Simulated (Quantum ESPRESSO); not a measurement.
# ScAl3N4 (Pm-3m): modes at Γ and the response to a field

Which modes does ScAl3N4 (Pm-3m) have at the zone centre?

Program: Quantum ESPRESSO 7.5. Level of theory: DFT LDA, scalar-relativistic, plane waves, GBRV ultrasoft pseudopotentials. Results are calculated unless marked as measured.

Most raw output is cut from this account.

The structure was built from a prototype and need not be the compound's stable phase.

## 1. The structure

Symmetry: Pm-3m, No. 221, cubic system. The conventional cell has a = 4.163 Å, b = 4.163 Å, c = 4.163 Å, α = 90.00°, β = 90.00°, γ = 90.00°. Nearest to Al lie 6 N at 2.08 Å. Nearest to Sc lie 6 N at 2.08 Å. N has 4 Al at 2.08 Å and 2 Sc at 2.08 Å nearest. N has 6 Al at 2.08 Å nearest. Farther neighbours and most contacts between anions are not listed.

## 2. A probe with smearing

Before anything dear is run, a loose run with smearing shows whether this is a metal and how far the cell is from rest.

Input file probe.in:

```
&CONTROL
  calculation = 'scf'
  prefix      = 'x'
  outdir      = './tmp'
  pseudo_dir  = './pseudo'
  tprnfor     = .true.
  tstress     = .true.
  verbosity   = 'high'
/
&SYSTEM
  ibrav       = 1
  celldm(1)   = 7.86598499
  nat         = 8
  ntyp        = 3
  ecutwfc     = 50.0
  ecutrho     = 300.0
  occupations = 'smearing'
  smearing    = 'gaussian'
  degauss     = 0.01
/
&ELECTRONS
  conv_thr         = 1.0d-07
  mixing_beta      = 0.7
  electron_maxstep = 100
/
ATOMIC_SPECIES
 Al     26.9815  Al.upf
 Sc     44.9559  Sc.upf
 N      14.0070  N.upf
ATOMIC_POSITIONS crystal
 Al     0.000000000   0.000000000   0.500000000
 Al     0.000000000   0.500000000   0.000000000
 Al     0.500000000   0.000000000   0.000000000
 Sc     0.500000000   0.500000000   0.500000000
 N      0.500000000   0.500000000   0.000000000
 N      0.500000000   0.000000000   0.500000000
 N      0.000000000   0.500000000   0.500000000
 N      0.000000000   0.000000000   0.000000000
K_POINTS automatic
 4 4 4 0 0 0
```

The run is started by

```
$ OMP_NUM_THREADS=1 mpirun -n 4 pw.x -nk 4 -in probe.in > probe.out
```

Wall time 6.7 s (4 MPI ranks of Intel Xeon at 2.70GHz, shared host).

Read from the output:

- volume per atom: 9.015 Å³
- pressure: -1.433 GPa
- gap on the k-mesh: 1.910 eV

A gap of 1.9 eV opens on this mesh, so the crystal is taken as an insulator; the start stands at -1.4 GPa.

## 3. Relaxation

The relaxation runs at a cutoff a fifth above that of the response, since stress converges more slowly with the basis than frequencies do. Forces and stress are brought to rest with tight thresholds.

Input file relax.in:

```
&CONTROL
  calculation   = 'vc-relax'
  prefix        = 'x'
  outdir        = './tmp'
  pseudo_dir    = './pseudo'
  tprnfor       = .true.
  tstress       = .true.
  forc_conv_thr = 2.0d-05
  etot_conv_thr = 1.0d-07
  nstep         = 40
/
&SYSTEM
  ibrav       = 1
  celldm(1)   = 7.86598499
  nat         = 8
  ntyp        = 3
  ecutwfc     = 60
  ecutrho     = 360.0
  occupations = 'fixed'
  nbnd        = 22
/
&ELECTRONS
  conv_thr         = 1.0d-11
  mixing_beta      = 0.7
  electron_maxstep = 100
/
&IONS
/
&CELL
  press_conv_thr = 0.2
/
ATOMIC_SPECIES
 Al     26.9815  Al.upf
 Sc     44.9559  Sc.upf
 N      14.0070  N.upf
ATOMIC_POSITIONS crystal
 Al     0.000000000   0.000000000   0.500000000
 Al     0.000000000   0.500000000   0.000000000
 Al     0.500000000   0.000000000   0.000000000
 Sc     0.500000000   0.500000000   0.500000000
 N      0.500000000   0.500000000   0.000000000
 N      0.500000000   0.000000000   0.500000000
 N      0.000000000   0.500000000   0.500000000
 N      0.000000000   0.000000000   0.000000000
K_POINTS automatic
 6 6 6 0 0 0
```

The run is started by

```
$ OMP_NUM_THREADS=1 mpirun -n 4 pw.x -nk 4 -in relax.in > relax.out
```

Wall time 59 s (4 MPI ranks).

Relaxation path:

```
step  energy less that of the first step (eV)  largest force (eV/Å)  pressure (GPa)  volume (Å³)
   1                                   0.0000                0.0000           -1.44        72.12
   2                                  -0.0017                0.0000            0.42        71.59
   3                                  -0.0018                0.0000            0.00        71.71
   4                                  -0.0018                0.0000            0.00        71.71
   5                                  -0.0016                0.0000            0.00        71.71
```

```
conventional cell, symmetrised  before  after  change
                         a (Å)   4.163  4.155  -0.2 %
                         b (Å)   4.163  4.155  -0.2 %
                         c (Å)   4.163  4.155  -0.2 %
              volume (Å³/atom)    9.02   8.96  -0.6 %
```

Final coordinates:

```cif
data_structure
_symmetry_space_group_name_H-M 'P 1'
_symmetry_Int_Tables_number 1
_cell_length_a 4.1546
_cell_length_b 4.1546
_cell_length_c 4.1546
_cell_angle_alpha 90.000
_cell_angle_beta 90.000
_cell_angle_gamma 90.000
_cell_volume 71.71
loop_
_atom_site_label
_atom_site_type_symbol
_atom_site_fract_x
_atom_site_fract_y
_atom_site_fract_z
_atom_site_occupancy
Al1 Al 0.00000 0.00000 0.50000 1
Al2 Al 0.00000 0.50000 0.00000 1
Al3 Al 0.50000 0.00000 0.00000 1
Sc4 Sc 0.50000 0.50000 0.50000 1
N5 N 0.50000 0.50000 0.00000 1
N6 N 0.50000 0.00000 0.50000 1
N7 N 0.00000 0.50000 0.50000 1
N8 N 0.00000 0.00000 0.00000 1
```

The last row of the table of steps is pw.x's closing run on a basis chosen anew for the final cell, so its energy can jump.

Read from the output:

```
volume per atom   : 8.964 Å³
pressure          : -0.003000 GPa
gap on the k-mesh : 1.905 eV
```

The volume changes by -0.6 % from the cell with which this run began.

## 4. Ground state

The response is built on this ground state, so it is converged far tighter than an energy would need. With a gap, occupations are fixed, which also allows the response to an electric field.

Input file scf.in:

```
&CONTROL
  calculation = 'scf'
  prefix      = 'x'
  outdir      = './tmp'
  pseudo_dir  = './pseudo'
  tprnfor     = .true.
  tstress     = .true.
/
&SYSTEM
  ibrav       = 1
  celldm(1)   = 7.85107222
  nat         = 8
  ntyp        = 3
  ecutwfc     = 50.0
  ecutrho     = 300.0
  occupations = 'fixed'
  nbnd        = 22
/
&ELECTRONS
  conv_thr         = 1.0d-12
  mixing_beta      = 0.7
  electron_maxstep = 100
/
ATOMIC_SPECIES
 Al     26.9815  Al.upf
 Sc     44.9559  Sc.upf
 N      14.0070  N.upf
ATOMIC_POSITIONS crystal
 Al     0.000000000   0.000000000   0.500000000
 Al     0.000000000   0.500000000   0.000000000
 Al     0.500000000   0.000000000   0.000000000
 Sc     0.500000000   0.500000000   0.500000000
 N      0.500000000   0.500000000   0.000000000
 N      0.500000000   0.000000000   0.500000000
 N      0.000000000   0.500000000   0.500000000
 N      0.000000000   0.000000000   0.000000000
K_POINTS automatic
 8 8 8 0 0 0
```

The run is started by

```
$ OMP_NUM_THREADS=1 mpirun -n 4 pw.x -nk 4 -in scf.in > scf.out
```

Run time: 17 s. Hardware: 4 MPI ranks; 65 s of CPU time.

Numbers from this step:

| Property | Result |
| --- | --- |
| pressure | -0.04900 GPa |

The cell stands at -0.049 GPa, close enough for phonons.

## 5. Linear response at Γ

At q = 0 one unit cell holds all displacements; symmetry groups them into irreducible representations that are solved one by one. The response to a field gives ε∞ and the Born charges, which polar modes need.

Input file ph.in:

```
phonons
&INPUTPH
  prefix = 'x'
  outdir = './tmp'
  fildyn = 'g.dyn'
  tr2_ph = 1.0d-18
  epsil  = .true.
/
0.000000000000 0.000000000000 0.000000000000
```

The run is started by

```
$ OMP_NUM_THREADS=1 mpirun -n 4 ph.x -nk 4 -in ph.in > ph.out
```

Run time: 15 min. Hardware: 4 MPI ranks; 60 min of CPU time.

Numbers from this step:

```
miss of the charge sum rule                                       : 0.01005 e
largest acoustic frequency at the zone centre before the sum rule : -9.64 cm⁻¹
highest optical zone-centre mode (no LO-TO term)                  : 717.8 cm⁻¹
lowest optical zone-centre mode                                   : 258.9 cm⁻¹
mean high-frequency dielectric constant                           : 6.566
largest Born charge in size (third of the trace)                  : 4.312 e
```

Born charge (rows field, columns displacement), before the sum rule (e), principal values of the symmetric part by kind of site:

```
atom  atoms with these values    low  middle   high   mean
 Al1                        3   3.01    3.07   3.07   3.05
 Sc4                        1   4.31    4.31   4.31   4.31
  N5                        3  -4.00   -3.21  -3.21  -3.47
  N8                        1  -3.06   -3.06  -3.06  -3.06
```

In full for Al1:

```
3.07 0.00 0.00
0.00 3.07 0.00
0.00 0.00 3.01
```

High-frequency dielectric tensor:

```
6.57 0.00 0.00
0.00 6.57 0.00
0.00 0.00 6.57
```

The acoustic modes at Γ come out as far as 9.6 cm⁻¹ from zero, where they should vanish, a small numerical error; the Born charges miss their sum rule by 0.010 e, which is good.

## 6. Zone-centre analysis

A rigid shift of the crystal must cost nothing, but grids and finite bases break this; the acoustic sum rule is imposed before the matrix is diagonalised again. With Born charges the intensities follow, and the static dielectric tensor.

Input file dynmat.in:

```
&INPUT
  fildyn = 'g.dyn'
  asr    = 'simple'
  fileig = 'dynmat.eig'
  lperm  = .true.
/
```

The run is started by

```
$ dynmat.x -in dynmat.in > dynmat.out
```

The job ended after 0.75 s (1 thread).

This step gave:

```yaml
highest_optical_zone_centre_mode_no_lo_to_term: 718.0 cm⁻¹
lowest_optical_zone_centre_mode: 259.0 cm⁻¹
mean_static_dielectric_constant: 32.95
```

Unit eigenvectors of the mass-weighted matrix after the sum rule; no LO-TO term. The modes at Γ (shares of kinetic energy by element, %):

```
mode  frequency (cm⁻¹)  symmetry  Al %  Sc %  N %
   1               0.0  acoustic    45    25   31
   2               0.0  acoustic    45    25   31
   3               0.0  acoustic    44    25   31
   4             259.0       T1u    41    46   13
   5             259.0       T1u    41    46   13
   6             259.0       T1u    41    46   13
   7             297.0       T2u   100     0    0
   8             297.0       T2u   100     0    0
   9             297.0       T2u   100     0    0
  10             332.6       T1u    40     0   60
  11             332.6       T1u    40     0   60
  12             332.6       T1u    40     0   60
  13             384.0       T2u     0     0  100
  14             384.0       T2u     0     0  100
  15             384.0       T2u     0     0  100
  16             399.9       T1u    71    20    9
  17             399.9       T1u    71    20    9
  18             399.9       T1u    71    20    9
  19             540.8       T1u     3     3   94
  20             540.8       T1u     3     3   94
  21             540.8       T1u     3     3   94
  22             718.0       T1u     1     6   93
  23             718.0       T1u     1     6   93
  24             718.0       T1u     1     6   93
```

Displacements in mode 5 (259.0 cm⁻¹), the largest set to 1:
```
Al1  0.00  0.00 -1.00
Al2  0.00 -0.01  0.07
Al3  0.00  0.00  0.07
Sc4  0.00  0.01  0.82
N5   0.00  0.00  0.29
N6   0.00  0.00 -0.43
N7   0.00  0.00 -0.43
N8   0.00  0.00 -0.41
```

Displacements in mode 24 (718.0 cm⁻¹), the largest set to 1:
```
Al1  0.00  0.00  0.02
Al2  0.00  0.00 -0.04
Al3  0.00  0.00 -0.04
Sc4  0.00  0.00 -0.15
N5   0.00  0.00  1.00
N6   0.00  0.00 -0.29
N7   0.00  0.00 -0.29
N8   0.00  0.00  0.18
```

Degenerate modes summed, no LO-TO term. Lines of the infrared spectrum (strongest = 100):

```
position (cm⁻¹)  lines merged  label  IR intensity, relative
            259             3    T1u                     5.9
            297             3    T2u                     0.0
            333             3    T1u                     100
            384             3    T2u                     0.0
            400             3    T1u                     1.9
            541             3    T1u                     1.6
            718             3    T1u                      19
```

Static dielectric tensor (ions relaxed, fixed cell):

```
32.95  0.00  0.00
 0.00 32.95  0.00
 0.00  0.00 32.95
```

The rule moves no optical mode by more than 0.2 cm⁻¹.

## 7. Sum rules set otherwise (asr no)

Without the rule the raw error of the acoustic modes shows.

Input file dynmat.in:

```
&INPUT
  fildyn = 'g.dyn'
  asr    = 'no'
  fileig = 'dynmat.eig'
  lperm  = .true.
/
```

The run is started by

```
$ dynmat.x -in dynmat.in > dynmat.out
```

Elapsed: 0.69 s, on 1 thread.

Numbers from this step:

```
highest optical zone-centre mode (no LO-TO term) : 717.8 cm⁻¹
lowest optical zone-centre mode                  : 258.9 cm⁻¹
mean static dielectric constant                  : 32.99
```

Zone-centre frequencies as printed; negative means imaginary. Modes:

```
mode  frequency (cm⁻¹)
   1             -9.64
   2             -9.64
   3             -9.64
   4             258.9
   5             258.9
   6             258.9
   7             296.9
   8             296.9
   9             296.9
  10             332.4
  11             332.4
  12             332.4
  13             383.9
  14             383.9
  15             383.9
  16             399.8
  17             399.8
  18             399.8
  19             540.7
  20             540.7
  21             540.7
  22             717.8
  23             717.8
  24             717.8
```

Against the first rule no mode moves by more than 9.7 cm⁻¹.

## 8. Sum rules set otherwise: a sum rule for molecules or wires on a crystal

This rule also removes rotations, which suits molecules and not a crystal; it is tried to see the harm.

Input file dynmat.in:

```
&INPUT
  fildyn = 'g.dyn'
  asr    = 'zero-dim'
  fileig = 'dynmat.eig'
  lperm  = .true.
/
```

The run is started by

```
$ dynmat.x -in dynmat.in > dynmat.out
```

The job ended after 0.82 s (1 thread).

The program raised no error, yet the settings are not those of a careful run.

The fault: a sum rule for molecules or wires on a crystal; 3 optical modes are projected out to zero frequency, as if they were rotations.

For a crystal the rule has to be 'simple' or 'crystal'.

Zone-centre frequencies as printed; negative means imaginary. Modes:

```
mode  frequency (cm⁻¹)
   1                 0
   2                 0
   3                 0
   4                 0
   5                 0
   6                 0
   7             258.9
   8             288.4
   9             288.4
  10             331.9
  11             331.9
  12             332.5
  13             349.2
  14             365.4
  15             365.4
  16             399.3
  17             399.3
  18             399.8
  19             498.2
  20             498.2
  21             540.7
  22               710
  23               710
  24             717.8
```

## 9. Modes along a direction of q (1 0 0)

A longitudinal polar mode sets up a macroscopic field that stiffens it; the term hangs on the direction from which q goes to zero.

Input file dynmat.in:

```
&INPUT
  fildyn = 'g.dyn'
  asr    = 'simple'
  fileig = 'dynmat.eig'
  q(1)   = 1.0
  q(2)   = 0.0
  q(3)   = 0.0
/
```

The run is started by

```
$ dynmat.x -in dynmat.in > dynmat.out
```

Wall time 0.73 s (1 thread).

Numbers from this step:

```
highest mode moved by the LO-TO term : 860.6 cm⁻¹
```

Zone-centre frequencies as printed; negative means imaginary. Modes:

```
mode  frequency (cm⁻¹)
   1                 0
   2                 0
   3                 0
   4               259
   5               259
   6             263.1
   7               297
   8               297
   9               297
  10             332.6
  11             332.6
  12               384
  13               384
  14               384
  15             398.6
  16             399.9
  17             399.9
  18             535.4
  19             540.9
  20             540.9
  21             620.1
  22               718
  23               718
  24             860.6
```

The field moves 5 modes; the highest of them now lies at 861 cm⁻¹, where the highest that moved away lay at 718.

## 10. Results

```json
{"space group after relaxation": "Pm-3m", "volume per atom": "8.96 Å³", "gap on the k-mesh": "1.91 eV", "highest optical zone-centre mode (no LO-TO term)": "718.0 cm⁻¹", "lowest optical zone-centre mode": "259.0 cm⁻¹", "highest mode moved by the LO-TO term": "860.6 cm⁻¹", "mean high-frequency dielectric constant": "6.57", "largest Born charge in size (third of the trace)": "4.31 e", "mean static dielectric constant": "33.0", "imaginary optical modes at the zone centre (no q mesh in this session)": "none"}
```

At the LDA level the optical modes of ScAl3N4 (Pm-3m) at the zone centre (no LO-TO term) run from 259 to 718 cm⁻¹. Along the directions run, the highest mode that the macroscopic field moves lies at 861 cm⁻¹. Lattice motion raises the mean dielectric constant from 6.566 to 32.95. Of the 21 optical modes, 15 are infrared active alone and 6 are silent. These are harmonic frequencies at zero temperature: anharmonic shifts and linewidths and thermal expansion are left out. The structure is a hypothetical one, built on a prototype.

[Host names and launcher messages were left out of these logs when they were recorded.]

[Logs are printed without paths, hosts, clocks, repeated set-up lines and the standing remarks that a program may print on its own settings, such as how far it seeks lower states.]

[Hosts, paths, dates, database ids (printed as entryN), source tags and the programs' standing remarks are cut or masked in the printed files.]
